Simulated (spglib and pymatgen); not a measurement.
MgH2 structure problem

Space group Pca2₁ (No. 29); a = 4.864 Å, b = 4.646 Å, c = 4.739 Å, α = β = γ = 90.00°

| atom | site | symmetry | x | y | z |
|---|---|---|---|---|---|
| Mg | 4a | 1 | 0.0296 | 0.2639 | 0.2484 |
| H | 4a | 1 | 0.2428 | 0.5540 | 0.0288 |
| H | 4a | 1 | 0.3798 | 0.0936 | 0.3611 |

**Question.** Which reflections appear in the electron diffraction pattern down [1 -1 0]?

**Answer.** one of each Friedel pair, out to 0.87 1/Å (kinematic intensities, thin crystal, no double diffraction; above 0.5 % of the strongest):

| hkl | g (1/Å) | d (Å) | I (%) |
|---|---|---|---|
| 110 | 0.298 | 3.360 | 6.4 |
| 111 | 0.365 | 2.741 | 100 |
| 1 1 -1 | 0.365 | 2.741 | 100 |
| 002 | 0.422 | 2.369 | 64 |
| 112 | 0.516 | 1.936 | 3.4 |
| 1 1 -2 | 0.516 | 1.936 | 3.4 |
| 220 | 0.595 | 1.680 | 40 |
| 221 | 0.632 | 1.583 | 5.3 |
| 2 2 -1 | 0.632 | 1.583 | 5.3 |
| 113 | 0.700 | 1.429 | 26 |
| 1 1 -3 | 0.700 | 1.429 | 26 |
| 222 | 0.730 | 1.370 | 15 |
| 2 2 -2 | 0.730 | 1.370 | 15 |
| 004 | 0.844 | 1.185 | 16 |
| 223 | 0.869 | 1.151 | 1.7 |
| 2 2 -3 | 0.869 | 1.151 | 1.7 |

The structure is the DFT-relaxed one (GGA, GGA+U or r2SCAN) of Materials Project entry mp-569051. By spglib and pymatgen, symprec 0.01 Å.
